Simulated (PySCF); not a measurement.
Gas-phase reaction: 2 HPO3 + 2 H = 2 HPO2 + H2O2

Energies from PySCF, thermal terms from the rigid-rotor harmonic-oscillator model, ideal gas at 1 bar. † marks an energy on the PBE0/def2-TZVP geometry and frequencies; other levels use their own. MP2 freezes the core. 6-31G* has spherical d functions here. Open shells (unrestricted): H (multiplicity 2); the rest are closed-shell singlets. B3LYP is the form with VWN-RPA correlation. HPO3, HPO2: computed as isolated molecules; such fragments, hydroxides, amides, oligomers or adducts are transient or little studied in the gas. MP2 isn't extrapolated to the basis-set limit.

```tsv
level	ΔH°(298 K), kJ
B3LYP/6-31G*	-169
HF/def2-TZVP†	41
MP2/def2-SVP†	(withheld)
PBE0/def2-SVP†	(withheld)
ωB97M-V/def2-TZVP†	-101
```

Q: What belongs in the gaps?

A: 
- MP2/def2-SVP†, ΔH°(298 K), kJ: -100
- PBE0/def2-SVP†, ΔH°(298 K), kJ: -150
